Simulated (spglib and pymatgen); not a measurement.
Space group Pnnm (No. 58); a = 6.877 Å, b = 9.489 Å, c = 5.598 Å, α = β = γ = 90.00°

```csv
atom,site,symmetry,x,y,z
K,4g,..m,0.2329,0.1679,0.5000
K,2d,..2/m,0.5000,0.0000,0.0000
Tb,2a,..2/m,0.0000,0.0000,0.0000
B,4g,..m,0.2626,0.3339,0.0000
O,8h,1,0.2986,0.4034,0.2158
O,4g,..m,0.1934,0.1960,0.0000
```

Which reflections appear in the electron diffraction pattern down [110]?

one of each Friedel pair, out to 0.74 1/Å (kinematic intensities, thin crystal, no double diffraction; above 0.5 % of the strongest):

| hkl | g (1/Å) | d (Å) | I (%) |
|---|---|---|---|
| 1 -1 0 | 0.180 | 5.568 | 21 |
| 002 | 0.357 | 2.799 | 100 |
| 2 -2 0 | 0.359 | 2.784 | 74 |
| 1 -1 2 | 0.400 | 2.501 | 2.6 |
| 1 -1 -2 | 0.400 | 2.501 | 2.6 |
| 2 -2 2 | 0.507 | 1.974 | 61 |
| 2 -2 -2 | 0.507 | 1.974 | 61 |
| 3 -3 0 | 0.539 | 1.856 | 16 |
| 1 -1 3 | 0.565 | 1.769 | 1.1 |
| 1 -1 -3 | 0.565 | 1.769 | 1.1 |
| 3 -3 2 | 0.646 | 1.547 | 6.9 |
| 3 -3 -2 | 0.646 | 1.547 | 6.9 |
| 004 | 0.715 | 1.399 | 62 |
| 4 -4 0 | 0.718 | 1.392 | 2.4 |
| 1 -1 4 | 0.737 | 1.357 | 3.0 |
| 1 -1 -4 | 0.737 | 1.357 | 3.0 |

The structure is the DFT-relaxed one (GGA, GGA+U or r2SCAN) of Materials Project entry mp-1211631. Analysis: spglib and pymatgen, 0.01 Å.
